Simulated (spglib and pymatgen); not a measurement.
# Ba$_{2}$PrNbO$_{6}$: a form to analyse

```cif
data_Ba4Nb2O12Pr2
_chemical_formula_sum 'Ba4 Pr2 Nb2 O12'
_space_group_name_H-M_alt 'P21/c'
_space_group_IT_number 14
_space_group_name_Hall '-P 2ybc'
_cell_length_a 6.18162
_cell_length_b 6.15465
_cell_length_c 10.63138
_cell_angle_alpha 90.000
_cell_angle_beta 125.156
_cell_angle_gamma 90.000
loop_
_atom_site_label
_atom_site_type_symbol
_atom_site_symmetry_multiplicity
_atom_site_Wyckoff_symbol
_atom_site_fract_x
_atom_site_fract_y
_atom_site_fract_z
_atom_site_occupancy
Ba1 Ba 4 e 0.24333 0.98487 0.24887 1
Pr1 Pr 2 b 0.50000 0.50000 0.50000 1
Nb1 Nb 2 c 0.00000 0.00000 0.50000 1
O1 O 4 e 0.70560 0.00956 0.27067 1
O2 O 4 e 0.21318 0.21272 0.46558 1
O3 O 4 e 0.82629 0.24858 0.03562 1
```

Question: With the formal charges Ba +2, Pr +3, Nb +5, O -2, give the electrostatic site potentials and the Ewald energy per formula unit.

Answer: Ewald energy -341.34 eV per Ba2PrNbO6 (-32934 kJ/mol). Potentials: Ba (4e) -18.34 V, Pr (2b) -30.20 V, Nb (2c) -51.13 V, O (4e at 0.706, 0.010, 0.271) 21.88 V, O (4e at 0.213, 0.213, 0.466) 21.96 V, O (4e at 0.826, 0.249, 0.036) 21.92 V (zero of potential: the cell average). This is the point-charge term alone, without repulsion, polarisation or covalency.

Structure: Materials Project mp-10344, relaxed with DFT. (spglib and pymatgen; tolerance 0.01 Å.)
